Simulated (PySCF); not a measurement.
A structure optimised at PBE0-D3(BJ)/def2-SVP, used in a PySCF frequency run:

```
Re
O 1 1.6907
O 1 1.6907 2 108.86
O 1 1.6907 2 108.86 3 118.52
Cl 1 2.2487 2 110.08 4 120.74
```
Charge 0, spin multiplicity 1.

### Question
Write its SMILES, formula and point group.

### Answer
[O]=[Re](=[O])(=[O])[Cl], ClO3Re, C3v

### Question
What are its rotational constants (standard atomic weights)?

### Answer
4.1758, 2.0547, 2.0547 GHz
